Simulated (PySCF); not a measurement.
Gas-phase reaction: 2 BaCl + 3 F2 = 2 BaF2 + 2 ClF

Energies from PySCF, thermal terms from the rigid-rotor harmonic-oscillator model, ideal gas at 1 bar. 'Table' is the NASA 1993 thermochemical table (part measured, part estimated). S°(298 K) at PBE0/def2-TZVP differs from the NASA 1993 table for BaF2 (-6 J/mol/K); whether the harmonic model or the table's entry is off was not settled. † marks an energy on the PBE0/def2-TZVP geometry and frequencies. MP2 and CCSD(T) freeze the core. Open shells (unrestricted): BaCl (multiplicity 2); the rest are closed-shell singlets. B3LYP is the form with VWN-RPA correlation. Ba: scalar-relativistic def2 core potential, no spin-orbit coupling. MP2 isn't extrapolated to the basis-set limit; its ΔH°(298 K) is -1319.6 kJ in def2-SVP and -1442.0 kJ in def2-TZVPP. CCSD(T) isn't extrapolated to the basis-set limit; its ΔH°(298 K) is -1251.9 kJ in def2-SVP and -1371.8 kJ in def2-TZVPP. The harmonic model lacks anharmonicity and excited electronic states, which grow with temperature; levels with a mode under 35 cm⁻¹ are left out. Soft modes under 120 cm⁻¹ make the harmonic entropy rough for BaF2. The table's entry may be an old estimate for BaCl, BaF2, ClF (not checked at source).

| level | ΔH°(298 K), kJ | minus table | ΔG°(800 K), kJ |
|---|---|---|---|
| table | -1423.6 | - | -1355.4 |
| B3LYP/def2-TZVP† | -1412.3 | 11.3 | -1336.0 |
| BLYP/def2-TZVP† | -1386.8 | 36.8 | -1310.6 |
| CCSD(T)/def2-TZVPP† | -1371.8 | 51.8 | -1295.6 |
| HF/def2-TZVP† | -1345.2 | 78.4 | -1268.9 |
| M06-2X/def2-TZVP† | -1419.4 | 4.2 | -1343.1 |
| MP2/def2-SVP† | -1319.6 | 104.0 | -1243.4 |
| PBE/def2-TZVP† | -1382.4 | 41.2 | -1306.1 |
| PBE0/def2-QZVP† | -1423.4 | 0.2 | -1347.2 |
| r2SCAN/def2-TZVP† | -1409.0 | 14.6 | -1332.8 |
| ωB97M-V/def2-TZVP† | -1434.7 | -11.1 | -1358.4 |
